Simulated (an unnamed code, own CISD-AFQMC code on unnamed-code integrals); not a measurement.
ClFSi, SMILES `F[Si]Cl` (lower singlet) (charge 0, multiplicity 1). This singlet lies 2.72 eV below the relaxed triplet at the level composite: frozen-core CCSD(T) with HF/cc-pV5Z and the correlation energy extrapolated as X^-3 from cc-pVQZ and cc-pV5Z, plus CCSDT(Q) minus CCSD(T) in cc-pVDZ // PBE0-D3(BJ)/def2-TZVP (unnamed code).

Z-matrix (Å, degrees):
```
Si
F 1 1.6030
Cl 1 2.0796 2 100.63
```
Charge 0, spin multiplicity 1.

Frozen-core energies in cc-pVDZ from the unnamed code at a geometry from PBE0-D3(BJ)/def2-TZVP; the HF reference has <S^2> = 0.00 and the T1 diagnostic is 0.015.

```csv
level,energy (Ha)
HF,-847.94981
MP2,-848.34770
CCSD,-848.37097
```

Question: Estimate the energies of CCSD(T), CCSDT, phaseless AFQMC, CISD trial (own CISD-AFQMC code on the unnamed code integrals; ±0.32 mHa) and CCSDT(Q), and give each level's difference from CCSDT(Q).

Answer: 
```csv
level,energy (Ha),difference from CCSDT(Q) (mHa)
MP2,-848.34770,34.38
CCSD,-848.37097,11.11
CCSD(T),-848.38032,1.77
CCSDT,-848.38104,1.04
"phaseless AFQMC, CISD trial (own CISD-AFQMC code on the unnamed code integrals; ±0.32 mHa)",-848.38189,0.19
CCSDT(Q),-848.38208,0.00
```
